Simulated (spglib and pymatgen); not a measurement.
```cif
data_Al4O16Ta4
_chemical_formula_sum 'Ta4 Al4 O16'
_space_group_name_H-M_alt 'Pbcn'
_space_group_IT_number 60
_space_group_name_Hall '-P 2n 2ab'
_cell_length_a 4.47467
_cell_length_b 11.28540
_cell_length_c 4.75961
_cell_angle_alpha 90.000
_cell_angle_beta 90.000
_cell_angle_gamma 90.000
loop_
_atom_site_label
_atom_site_type_symbol
_atom_site_symmetry_multiplicity
_atom_site_Wyckoff_symbol
_atom_site_fract_x
_atom_site_fract_y
_atom_site_fract_z
_atom_site_occupancy
Ta1 Ta 4 c 0.00000 0.16817 0.25000 1
Al1 Al 4 c 0.00000 0.43515 0.25000 1
O1 O 8 d 0.26756 0.05720 0.07675 1
O2 O 8 d 0.22575 0.31302 0.08134 1
```

**Question.** With the formal charges Ta +5, Al +3, O -2, give the electrostatic site potentials and the Ewald energy per formula unit.

**Answer.** Ewald energy -290.15 eV per TaAlO4 (-27995 kJ/mol). Potentials: Ta (4c) -51.71 V, Al (4c) -39.01 V, O (8d at 0.268, 0.057, 0.077) 25.07 V, O (8d at 0.226, 0.313, 0.081) 26.12 V (zero of potential: the cell average). This is the point-charge term alone, without repulsion, polarisation or covalency.

Coordinates from mp-8898 of the Materials Project (computed, not measured). Worked out with spglib and pymatgen to 0.01 Å.
